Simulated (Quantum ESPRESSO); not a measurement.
Field gradients of Rb₂LiInF₆ from a PBE PAW density (pw.x of a modified build of Quantum ESPRESSO, JTH datasets) with the all-electron reconstruction of Petrilli and co-workers, 22.5 Ha, k-mesh 5×5×5 through Γ:

```
InLiRb2F6
1.0
    0.00000     4.28455     4.28455
    4.28455     0.00000     4.28455
    4.28455     4.28455     0.00000
Rb Li In F
2 1 1 6
Direct
  0.25000   0.25000   0.25000
  0.75000   0.75000   0.75000
  0.50000   0.50000   0.50000
  0.00000   0.00000   0.00000
  0.24715   0.24715   0.75285
  0.75285   0.75285   0.24715
  0.75285   0.24715   0.24715
  0.24715   0.75285   0.75285
  0.24715   0.75285   0.24715
  0.75285   0.24715   0.75285
```
Geometry: a computed entry of the Materials Project; it was not checked against measured cells. It is Rb2LiInF6 in Fm-3m; whether this form has been observed was not checked. Stability against distortions was not tested.

Vzz is the sum of three terms, each taken along its main axis: the smooth valence density, the ions (nucleus and frozen core) with the augmentation charges of all other spheres, and the all-electron minus smooth density in the atom's own sphere. The split hangs on the datasets.  Cores are frozen. Against all-electron runs on small test molecules, this scheme's |Vzz| missed by −6 to +4 % (−29 % in KF) on F.

```tsv
site	smooth valence density	ions and other spheres	own sphere	Vzz (a.u.)
F (atoms 5, 6, 7, 8, 9, 10)	-0.048	0.211	…	…
```

### Question
Fill in the missing entries.

### Answer

- F (atoms 5, 6, 7, 8, 9, 10), own sphere: 0.771
- F (atoms 5, 6, 7, 8, 9, 10), Vzz (a.u.): 0.934
